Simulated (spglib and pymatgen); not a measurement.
BiPd3: orthorhombic, a = 9.4671 Å, b = 5.8036 Å, c = 5.0477 Å, α = 90.00°, β = 90.00°, γ = 90.00°.

Task: Compute d for (031) and (133) and their interplanar angle.

Result: d(031) = 1.806 Å, d(133) = 1.258 Å, angle between normals 29.0°; both lie in the zone [6 1 -3].

Task: Compute d for (-2 2 3) and (122) and their interplanar angle.

Result: d(-2 2 3) = 1.391 Å, d(122) = 1.867 Å, angle between normals 30.4°; both lie in the zone [-2 7 -6].

Task: Give the spacings of the planes (2 -1 0) and (212) and the angle between them.

Result: d(2 -1 0) = 3.668 Å, d(212) = 2.079 Å, angle between normals 83.5°; both lie in the zone [-1 -2 2].

Structure: Materials Project mp-30463, relaxed with DFT. (spglib and pymatgen; tolerance 0.01 Å.)
